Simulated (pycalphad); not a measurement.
# Freezing of Al-Fe alloys with rising Fe

Computed with pycalphad from the COST 507 light-alloy database (1999), at 1 atm. These are 1990s assessments: newer ones move some temperatures and phases. Phase fractions are per mole of atoms.

Scheil-Gulliver runs (no diffusion in the solid, steps of 4 K) beside full equilibrium.

```tsv
alloy	liquidus (K)	Scheil, half solid (K)	Scheil, 80 % solid (K)	Scheil, invariant end (K)	liquid left at that end	equilibrium solidus (K)
Al-2.634Fe (wt.%)	967	at the invariant end	at the invariant end	927	0.98	927
Al-5.216Fe (wt.%)	1056	at the invariant end	at the invariant end	927	0.93	927
Al-10.14Fe (wt.%)	1168	at the invariant end	at the invariant end	927	0.81	927
```
